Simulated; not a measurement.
**Functionals side by side, with their cost (level): LaAsO₄ (I4_1/amd, 12 atoms in the cell)**

Cell: a = 6.1777 Å, b = 6.1777 Å, c = 6.1777 Å, α = 106.46°, β = 106.46°, γ = 115.68°.

Program: an electronic-structure code, default PAW files made with PBE; each row names its functional.

Base settings: basis.ecutwfc = 30.9 Ry; kpoints.mp_grid.grid = 3 3 3; hamiltonian.xc = hse06; hamiltonian.pseudopotentials = {kind: paw} (the program's default PAW files); scf.occupations.method = gaussian; scf.occupations.width = 0.0015 Ry.

Differences are taken from HSE06, a reference of convenience: it is no measurement, and no ranking of the functionals follows.

Core times come from one kind of shared machine and are given to one figure; runs under 30 s give none.

The starting cell comes from a database of computed structures (which also holds hypothetical and non-ambient phases and stackings), without a prior relaxation at this level. The program's pressure includes its estimate of the finite-basis (Pulay) stress.

| level | gap on the mesh less reference (eV) | pressure less reference (GPa) | largest difference in the force on any atom (eV/Å) | core time / reference (rough) |
|---|---|---|---|---|
| PBEsol | -1.958 | 0.60 | 0.725 | – |
| PBE0 | 0.753 | -0.01 | 0.004 | 1.0 |
| HSE06 | 0.000 | 0.00 | 0.000 | 1 |

Keys are those of the program.
